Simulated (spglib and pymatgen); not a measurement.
**LaCu(WO₄)₂: a form to analyse**

```
CELL_PARAMETERS angstrom
      7.33638     0.00000     0.00000
     -0.20163     7.55102     0.00000
     -3.33596    -3.29808     6.14852
ATOMIC_POSITIONS crystal
  La 0.18470 0.28480 0.46230
  La 0.81530 0.71520 0.53770
  Cu 0.77800 0.32360 0.04410
  Cu 0.22200 0.67640 0.95590
  W  0.72800 0.70350 0.96220
  W  0.27200 0.29650 0.03780
  W  0.35480 0.89970 0.71350
  W  0.64520 0.10030 0.28650
  O  0.53670 0.46940 0.73290
  O  0.46330 0.53060 0.26710
  O  0.05220 0.30940 0.09490
  O  0.94780 0.69060 0.90510
  O  0.20160 0.36770 0.81980
  O  0.79840 0.63230 0.18020
  O  0.82370 0.35430 0.44670
  O  0.17630 0.64570 0.55330
  O  0.61350 0.83170 0.74520
  O  0.38650 0.16830 0.25480
  O  0.47610 0.82560 0.00330
  O  0.52390 0.17440 0.99670
  O  0.14590 0.99580 0.80390
  O  0.85410 0.00420 0.19610
  O  0.29690 0.99470 0.52360
  O  0.70310 0.00530 0.47640
```

Convert this structure to an XYZ file.


```xyz
24
Lattice="7.3364 0.0000 0.0000 -0.2016 7.5510 0.0000 -3.3360 -3.2981 6.1485" Properties=species:S:1:pos:R:3 pbc="T T T"
La    -0.2446     0.6258     2.8425
La     4.0434     3.6271     3.3061
Cu     5.4953     2.2981     0.2711
Cu    -1.6966     1.9549     5.8774
W      1.9892     2.1387     5.9161
W      1.8096     2.1142     0.2324
W      0.0413     4.4405     4.3870
W      3.7575    -0.1875     1.7616
O      1.3979     1.1273     4.5063
O      2.4009     3.1257     1.6423
O      0.0040     2.0233     0.5835
O      3.7948     2.2296     5.5650
O     -1.3299     0.0727     5.0406
O      5.1287     4.1802     1.1080
O      4.4814     1.2021     2.7465
O     -0.6826     3.0509     3.4020
O      1.8472     3.8225     4.5819
O      1.9516     0.4305     1.5666
O      3.3154     6.2232     0.0203
O      0.4834    -1.9703     6.1282
O     -1.8122     4.8680     4.9428
O      5.6110    -0.6150     1.2057
O      0.2309     5.7841     3.2194
O      3.5679    -1.5312     2.9292
```

Structure: Materials Project mp-16772, relaxed with DFT. By spglib and pymatgen, symprec 0.01 Å.
